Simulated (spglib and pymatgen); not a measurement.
## Ce3Al in Pm-3m

```cif
data_AlCe3
_chemical_formula_sum 'Ce3 Al1'
_space_group_name_H-M_alt 'Pm-3m'
_space_group_IT_number 221
_space_group_name_Hall '-P 4 2 3'
_cell_length_a 4.73405
_cell_length_b 4.73405
_cell_length_c 4.73405
_cell_angle_alpha 90.000
_cell_angle_beta 90.000
_cell_angle_gamma 90.000
loop_
_atom_site_label
_atom_site_type_symbol
_atom_site_symmetry_multiplicity
_atom_site_Wyckoff_symbol
_atom_site_fract_x
_atom_site_fract_y
_atom_site_fract_z
_atom_site_occupancy
Ce1 Ce 3 c 0.00000 0.50000 0.50000 1
Al1 Al 1 a 0.00000 0.00000 0.00000 1
```

**Question.** Decompose the zone-centre vibrations into irreducible representations and say which are IR or Raman active.

**Answer.** Point group m-3m, 4 atoms in the primitive cell, 12 modes. Γ = 3T1u + T2u. Acoustic: T1u. IR active: 2T1u. Raman active: none. Silent: T2u. (Labels as in phonopy's character tables, standard setting.)

Structure: Materials Project mp-2413, relaxed with DFT. By spglib and pymatgen, symprec 0.01 Å.
